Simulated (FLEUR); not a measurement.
Entries from a set of simulations; values are calculated unless marked as measured.

Magnetic state of MnS from several starts. It takes space group Fm-3m (No. 225, cubic). The conventional cell has a = 5.209 Å, b = 5.209 Å, c = 5.209 Å, α = 90.00°, β = 90.00°, γ = 90.00°. Mn has 6 S at 2.60 Å nearest. Nearest to S lie 6 Mn at 2.60 Å. Farther neighbours and most contacts between anions are not listed. The calculation used PBE with U = 4 eV on Mn d; all-electron FLAPW, Dirac cores, scalar-relativistic bands in FLEUR MaX-R8.1, with kmax 3.97 1/bohr, gmax 11.9 1/bohr, muffin tin radii Mn: 2.8, S: 1.89 bohr, lmax Mn: [10, 8], S: [8, 6], hist occupations, smearing width 0.05 eV, mixer Anderson, mixing 0.05, max iterations 120, stop 0.0001 me/bohr³, collinear spin, 8×8×4 k-mesh, double counting FLL, mesh matched on, starting moments 4.5 -4.5 0 0 μB in one of its runs. The lowest state found is antiferromagnetic (initial antiferro q=(0,0,1/2) +-). The largest site spin moment is 4.64 μB, the next finished state is antiferromagnetic, 31.3 meV a seeded atom higher and the spinless run over the lowest (under a U no clean measure of the moments) is 4850 meV a seeded atom. It took 4 runs, 2.7 min in all on 4 MPI ranks of Intel Xeon Platinum 8559C (Emerald Rapids), shared host (the runs of this entry). The lowest state found is antiferromagnetic, reached from the start antiferro q=(0,0,1/2) +-, with moments up to 4.64 μB. The next finished state costs 31 meV a seeded atom. The database entry behind the starting cell differs from later determinations by our own check (an axis about 0.2 % short against later determinations). This is the lowest of 4 finished starts, no proof of the ground state.

```
Mn S
1.0
     0.00000    2.60450    2.60450
     2.60450    0.00000    2.60450
     5.20900    5.20900    0.00000
Mn S
2 2
Direct
  0.00000 0.00000 0.00000
  0.00000 0.00000 0.50000
  0.50000 0.50000 0.25000
  0.50000 0.50000 0.75000
```

[Logs and program files are shortened in this print: banners, set-up blocks, solver, clock and traceback lines can be left out without a mark of their own.]

[Logs are printed without paths, hosts, clocks, repeated set-up lines and the standing remarks that a program may print on its own settings, such as how far it seeks lower states.]

[Hosts, paths, dates, database ids (printed as entryN), source tags and the programs' standing remarks are cut or masked in the printed files.]

[Where a cell is said to come from a database of computed structures, the database is the Materials Project.]
